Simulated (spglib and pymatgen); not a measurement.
```
NaCeS2
1.0
    2.08497     1.20376     6.60284
   -2.08497     1.20376     6.60284
    0.00000    -2.40752     6.60284
Na Ce S
1 1 2
Cartesian
  0.00000   0.00000   9.90426
  2.08497   1.20376   6.60284
  0.00000   0.00000  14.75628
  0.00000   0.00000   5.05224
```

### Question
Give the reciprocal lattice vectors (with 2π) and the volume of the Brillouin zone.

### Answer
rows in 1/Å:
```
 1.5068   0.8699   0.3172
-1.5068   0.8699   0.3172
 0.0000  -1.7399   0.3172
```

Zone volume 2.495 Å⁻³.

### Question
Reduce the Γ-centred 6×6×6 Monkhorst–Pack mesh by symmetry and time reversal: how many points are left?

### Answer
32 of 216.

Coordinates from mp-1221073 of the Materials Project (computed, not measured). (spglib and pymatgen; tolerance 0.01 Å.)
